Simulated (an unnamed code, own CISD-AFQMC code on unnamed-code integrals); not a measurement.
HS, SMILES `[SH+]` (lower triplet) (charge 1, multiplicity 3). The linear singlet lies higher and needs more than one determinant, so no gap is given.

Cartesian coordinates (Å):
```xyz
2

S      0.6855     0.0000     0.0000
H     -0.6855     0.0000     0.0000
```
Charge +1, spin multiplicity 3.

Frozen-core correlation energies in cc-pVTZ at a geometry from B3LYP-D3(BJ)/def2-TZVP, on an HF energy of -397.76787 Ha (<S^2> = 2.02). Wave-function levels are from the unnamed code, the walk from an own CISD-AFQMC code on the unnamed code integrals (time step 0.005/Ha, trial state from CCSD amplitudes, largest double 0.06).

| level | correlation energy (mHa) |
|---|---|
| MP2 | -115.3 |
| CCSD | -140.3 |
| CCSD(T) | -144.7 |
| CCSDT(Q) | -145.6 |

### Question
What correlation energy does phaseless AFQMC give, and where does it lie among these levels?

### Answer
-145.5 ± 0.2 mHa (one standard error). AFQMC minus each level: MP2 -30.2 mHa, CCSD -5.2 mHa, CCSD(T) -0.8 mHa, CCSDT(Q) +0.1 mHa.
